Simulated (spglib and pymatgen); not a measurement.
**ErMg3 in P6₃/mmc**

Space group P6₃/mmc (No. 194); a = b = 6.6133 Å, c = 5.1471 Å, α = β = 90.00°, γ = 120.00°

```
atom  site  symmetry       x       y       z
----  ----  --------  ------  ------  ------
Er      2d      -6m2  0.6667  0.3333  0.2500
Mg      6h       mm2  0.1638  0.3276  0.2500
```

Problem. What layers does a cut along (110) meet, and what is the surface unit cell?

Solution. Surface mesh 5.147 Å × 11.455 Å, angle 90.0°, area 58.96 Å². The stacking repeats (up to a lateral shift) every 3.307 Å. Layers (atoms within 0.1 Å grouped), per mesh:

```tsv
layer	height (Å)	atoms	gap to next (Å)
1	0.00	Er2 Mg2	1.65
2	1.65	Mg4	1.65
```

Coordinates from mp-1184313 of the Materials Project (computed, not measured). Analysis: spglib and pymatgen, 0.01 Å.
